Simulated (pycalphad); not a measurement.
Source of the numbers: pycalphad with the COST 507 light-alloy database (1999); pressure 1 atm. The data set is of 1999 and partly superseded. Kinetics are ignored, which matters at the lower temperatures.

## Ti-7.006Mn (wt.%): equilibrium cooling sequence

```
T (K)      phases above         phases below
------  ---------------  -------------------
1861.8           LIQUID      BCC_A2 + LIQUID
1771.8  BCC_A2 + LIQUID               BCC_A2
1024.5           BCC_A2      BCC_A2 + HCP_A3
827.6   BCC_A2 + HCP_A3  ALPHA_TIMN + HCP_A3
```

Changes were sought between steps of 40 K, so a narrower field can be missed.

Database names, with the compositions (at.%) that they take in these runs: ALPHA_TIMN: Ti 50 Mn 50. BCC_A2 is bcc; HCP_A3 is hcp.
